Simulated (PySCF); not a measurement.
Gas-phase reaction: GeS + 3 GeH3 = 4 GeH2 + SH

Computed with PySCF and rigid-rotor harmonic-oscillator thermochemistry at 1 bar. † marks an energy on the PBE0/def2-TZVP geometry and frequencies; other levels use their own. CCSD(T) freezes the core. 6-31G* has spherical d functions here. Open shells (unrestricted): GeH3 (multiplicity 2), SH (multiplicity 2, electronic degeneracy 4); the rest are closed-shell singlets. Spin-orbit splitting is ignored; it lowers the true energy and changes the entropy of SH. B3LYP is the form with VWN-RPA correlation. Ge: all electrons, no relativistic terms. GeH3, GeH2: computed as isolated molecules; such fragments, hydroxides, amides, oligomers or adducts are transient or little studied in the gas. CCSD(T) isn't extrapolated to the basis-set limit; its ΔH°(298 K) is 385.1 kJ in def2-SVP and 387.9 kJ in def2-TZVPP. The harmonic model lacks anharmonicity and excited electronic states, which grow with temperature; levels with a mode under 35 cm⁻¹ are left out.

ΔH° and ΔS° at 298 K: B3LYP/6-31G* 337 kJ, 155 J/K; B3LYP/def2-TZVP† 341 kJ, 155 J/K; CCSD(T)/def2-TZVPP† 388 kJ, 155 J/K; HF/6-31G* 353 kJ, 156 J/K.

### Question
With the heat capacities included, give log10 K (1 bar) at 1000, 1600, 1800, 2000, 2500 K from B3LYP/6-31G*, B3LYP/def2-TZVP†, CCSD(T)/def2-TZVPP†, HF/6-31G*.

### Answer
| T (K) | B3LYP/6-31G* | B3LYP/def2-TZVP† | CCSD(T)/def2-TZVPP† | HF/6-31G* |
|---|---|---|---|---|
| 1000 | -9.5 | -9.7 | -12.1 | -10.2 |
| 1600 | -3.0 | -3.1 | -4.6 | -3.4 |
| 1800 | -1.8 | -1.9 | -3.3 | -2.1 |
| 2000 | -0.9 | -1.0 | -2.2 | -1.1 |
| 2500 | 0.8 | 0.7 | -0.3 | 0.6 |
